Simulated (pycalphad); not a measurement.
CALPHAD calculation (pycalphad, COST 507 light-alloy database (1999)), 1 atm. The data set is of 1999 and partly superseded. Kinetics are ignored, which matters at the lower temperatures.

Q: How does the equilibrium phase assembly of Cr-14Al (at.%) change on cooling from 2400 K to 520 K?

A: 
```csv
T (K),phases above,phases below
2147.7,liquid,bcc + liquid
2118.2,bcc + liquid,bcc
```
Changes were sought between steps of 40 K, so a narrower field can be missed.
